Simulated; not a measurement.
Job for the program: U-CCSD(T)/cc-pV(D+d)Z on H4Si2 (SMILES [SiH2]=[SiH2]), a point of a bond scan (R = 2.915 Å). Files ending in .json are basis or fitting sets from the Basis Set Exchange.

Input for the program:
```yaml
crystal:
  periodic: [false, false, false]
  atoms:
    - {symbol: Si, position_ang: [-1.06324955, -0.03368643, 0.18321606]}
    - {symbol: Si, position_ang: [1.80752424, 0.05726693, -0.31146730]}
    - {symbol: H, position_ang: [-1.87855913, 1.17243647, -0.07377181]}
    - {symbol: H, position_ang: [-1.80226870, -1.28606454, -0.08306329]}
    - {symbol: H, position_ang: [2.62283382, -1.14885597, -0.05447943]}
    - {symbol: H, position_ang: [2.54654339, 1.30964504, -0.04518795]}
basis:
  gaussian:
    orbitals: cc-pV_D+d_Z.json
correlation: {method: ccsd_t, electrons: outside_noble_gas}
scf: {omitted_lower_state_checks: [cluster_reference]}
magnetization: {spin_polarized: true, initial_magnetization: 0}
```

Question: What total energy does the run end on?

Answer: -580.3070 hartree (reference determinant -580.0774, T1 diagnostic 0.042). Its determinant has ⟨S²⟩ = 0.97, a mixture of spin states.

Question: How many basis functions does it have, and what does it roughly cost on one machine?

Answer: 66 functions; very roughly 6 core-seconds.
